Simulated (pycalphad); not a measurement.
Computed with pycalphad from the COST 507 light-alloy database (1999), at 1 atm. The database dates from 1999; later assessments differ in places, in temperatures and in the compounds included. Diffusion is slow at the low end, where real alloys seldom reach equilibrium.

Molar enthalpy of Cu-0.9Y (at.%) in equilibrium (SER reference):

| T (K) | H (kJ/mol) | phases |
|---|---|---|
| 2000 | 61.79 | LIQUID |
| 1925 | 59.43 | LIQUID |
| 1850 | 57.06 | LIQUID |
| 1775 | 54.70 | LIQUID |
| 1700 | 52.34 | LIQUID |
| 1625 | 49.98 | LIQUID |
| 1550 | 47.62 | LIQUID |
| 1475 | 45.26 | LIQUID |
| 1400 | 42.90 | LIQUID |
| 1375 | 42.11 | LIQUID |
| 1350 | 41.32 | LIQUID |
| 1325 | 32.47 | FCC_A1 + LIQUID |
| 1250 | 27.15 | FCC_A1 + LIQUID |
| 1175 | 24.35 | FCC_A1 + LIQUID |
| 1150 | 22.40 | FCC_A1 + CU6Y |
| 1125 | 21.67 | FCC_A1 + CU6Y |
| 1100 | 20.94 | FCC_A1 + CU6Y |
| 1025 | 18.78 | FCC_A1 + CU6Y |
| 950 | 16.64 | FCC_A1 + CU6Y |
| 875 | 14.52 | FCC_A1 + CU6Y |
| 800 | 12.43 | FCC_A1 + CU6Y |
| 725 | 10.36 | FCC_A1 + CU6Y |
| 650 | 8.32 | FCC_A1 + CU6Y |
| 575 | 6.31 | FCC_A1 + CU6Y |
| 500 | 4.33 | FCC_A1 + CU6Y |

Cooling from 1350 K to 1150 K, across the freezing range, releases 18.9 kJ/mol, or 297 J/g. The slope is 31 J/(mol K) in the liquid and 29 J/(mol K) just below the solidus, where it includes any heat of precipitation. Liquidus 1346 K, solidus 1153 K. Changes were sought between steps of 25 K, so a narrower field can be missed.

Database names, with the compositions (at.%) that they take in these runs: CU6Y: Cu 85-87 Y 13-15. FCC_A1 is fcc.
